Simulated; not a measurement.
DFT, PBE, plane waves, the program's default PAW files: Al(111) slab of 4 layers, 2x2, atoms displaced (Al16), unrelaxed, 16 atoms. Basis and mesh were picked for this test and aren't claimed converged.

| Item | Result |
|---|---|
| cell | 5.73, 5.73, 17.01 Å; 90, 90, 60° |
| distance to the nearest atom | 2.78 to 2.84 Å |
| task | single point |
| k mesh | 6×6×1 |
| hamiltonian.xc | pbe |
| kind of files | paw |
| scf.occupations.method | fermi_dirac |
| scf.occupations.width | 0.1 eV |
| scf.initial_density.chi_scale | 0.1 |
| output.forces | true |
| binding of workers (--pin) | off |
| k-point pools (--kpoint-pools) | 1 |
| memory maximum (--max-ram) | 8GiB |
| accuracy | medium (default) |
| basis.precision | auto (default) |
| basis.xc_grid | 2 (default) |
| scf.eigensolver.kind | auto (default) |
| scf.convergence.dr2_threshold | 1e-07 (default) |
| scf.lower_state_search | light (default) |
| k-points after symmetry | 20 |
| bands at the start | 40 |
| electrons | 48 |
| plane waves at Γ | 9513 |
| cutoff (eV) | 420 |
| FFT grid | 40×40×120 |
| symmetry operations | 1 |

Settings of this run: scf.mixing.algorithm = anderson, scf.mixing.preconditioner = auto, scf.mixing.ndim = 1, scf.algorithm = auto; 4 threads.

```
iteration  dr2 (eV)    Hψ
---------  --------  ----
1            1.78e1  4869
2           5.91e-1  2243
3           2.58e-1  1891
4           9.63e-2  1770
5           5.35e-2  1571
6           2.89e-2  1617
7           1.63e-2  1499
8           9.16e-3  1589
9           5.17e-3  1524
10          2.96e-3  1327
11          1.68e-3  1395
12          9.34e-4  1421
13          5.13e-4  1303
14          2.82e-4  1366
15          1.54e-4  1313
16          8.44e-5  1310
17          4.76e-5  1302
18          2.68e-5  1340
19          1.51e-5  1395
20          8.50e-6  1400
21          4.79e-6  1327
22          2.67e-6  1353
23          1.49e-6  1305
24          8.28e-7  1352
25          4.65e-7  1299
26          2.62e-7  1431
27          1.47e-7  1334
28          8.11e-8  2715
```

It converged after 28 SCF iterations (all cycles of the run, searches included).

Task: The cycle is slow. Which setting should be changed?

Result: This is not unique; one that fits is scf.mixing.ndim = not set (8 SCF iterations (all cycles of the run, searches included)) or scf.mixing.ndim = 4 (8 SCF iterations (all cycles of the run, searches included)) or scf.mixing.ndim = 16 (8 SCF iterations (all cycles of the run, searches included)), all else kept. The first change moves the result by: energy under 0.001 meV/atom, forces (largest component) 0.11 meV/Å. Counts are of single runs.

Keys are those of the program.
